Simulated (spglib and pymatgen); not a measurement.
**Ca$_{3}$Ti$_{2}$O$_{7}$ in Cmc2₁**

Space group Cmc2₁ (No. 36); a = 19.443 Å, b = 5.416 Å, c = 5.457 Å, α = β = γ = 90.00°

| atom | site | symmetry | x | y | z |
|---|---|---|---|---|---|
| Ca | 4a | m.. | 0.0000 | 0.2542 | 0.0384 |
| Ca | 8b | 1 | 0.3125 | 0.2417 | 0.4629 |
| Ti | 8b | 1 | 0.0995 | 0.2498 | 0.4959 |
| O | 8b | 1 | 0.1119 | 0.0391 | 0.2135 |
| O | 8b | 1 | 0.4157 | 0.0386 | 0.2916 |
| O | 8b | 1 | 0.3024 | 0.1870 | 0.0199 |
| O | 4a | m.. | 0.0000 | 0.1789 | 0.4855 |

### Question
What layers does a cut along (010) meet, and what is the surface unit cell?

### Answer
Surface mesh 5.457 Å × 19.443 Å, angle 90.0°, area 106.09 Å². The stacking repeats (up to a lateral shift) every 2.708 Å. Layers (atoms within 0.1 Å grouped), per mesh:

```json
[
 {"layer": "1", "height (Å)": "0.03", "atoms": "O3", "formal charge": "-6", "gap to next (Å)": "0.36"},
 {"layer": "2", "height (Å)": "0.39", "atoms": "Ca6 Ti4", "formal charge": "+28", "gap to next (Å)": "0.36"},
 {"layer": "3", "height (Å)": "0.74", "atoms": "O3", "formal charge": "-6", "gap to next (Å)": "0.79"},
 {"layer": "4", "height (Å)": "1.53", "atoms": "O4", "formal charge": "-8", "gap to next (Å)": "0.42"},
 {"layer": "5", "height (Å)": "1.95", "atoms": "O4", "formal charge": "-8", "gap to next (Å)": "0.79"}
]
```

With formal charges Ca +2, Ti +4, O -2: the layers are charged, but a repeat unit that starts at layer 5 has no dipole, Tasker type II (non-polar for that cut).

The structure is the DFT-relaxed one (GGA, GGA+U or r2SCAN) of Materials Project entry mp-4163. Analysis: spglib and pymatgen, 0.01 Å.
